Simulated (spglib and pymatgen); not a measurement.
Space group Pnma (No. 62); a = 9.503 Å, b = 4.181 Å, c = 15.549 Å, α = 90.00°, β = 90.00°, γ = 90.00°

```
atom  site  symmetry       x       y       z
----  ----  --------  ------  ------  ------
Tl      4c       .m.  0.0790  0.7500  0.3314
Ge      4c       .m.  0.1618  0.2500  0.0639
Br      4c       .m.  0.1672  0.2500  0.4964
Br      4c       .m.  0.0176  0.2500  0.8801
Br      4c       .m.  0.2966  0.2500  0.2073
```

All Br atoms are moved by 0.15 Å along [010], the rest is kept.

Q: What space group results, and how do the sites split?

A: Orthorhombic, point group mm2 (order 4, from 8), Pearson symbol oP20. (No energy is implied.) Sites in one of the equivalent settings:

Space group Pna2₁ (No. 33); a = 9.503 Å, b = 15.549 Å, c = 4.181 Å, α = 90.00°, β = 90.00°, γ = 90.00°

```json
[
 {"atom": "Tl", "site": "4a", "symmetry": "1", "x": "0.0790", "y": "0.3314", "z": "0.7500"},
 {"atom": "Ge", "site": "4a", "symmetry": "1", "x": "0.1618", "y": "0.0639", "z": "0.2500"},
 {"atom": "Br", "site": "4a", "symmetry": "1", "x": "0.1672", "y": "0.4964", "z": "0.2141"},
 {"atom": "Br", "site": "4a", "symmetry": "1", "x": "0.0176", "y": "0.8801", "z": "0.2141"},
 {"atom": "Br", "site": "4a", "symmetry": "1", "x": "0.2966", "y": "0.2073", "z": "0.2141"}
]
```

Coordinates from mp-998746 of the Materials Project (computed, not measured). Worked out with spglib and pymatgen to 0.01 Å.
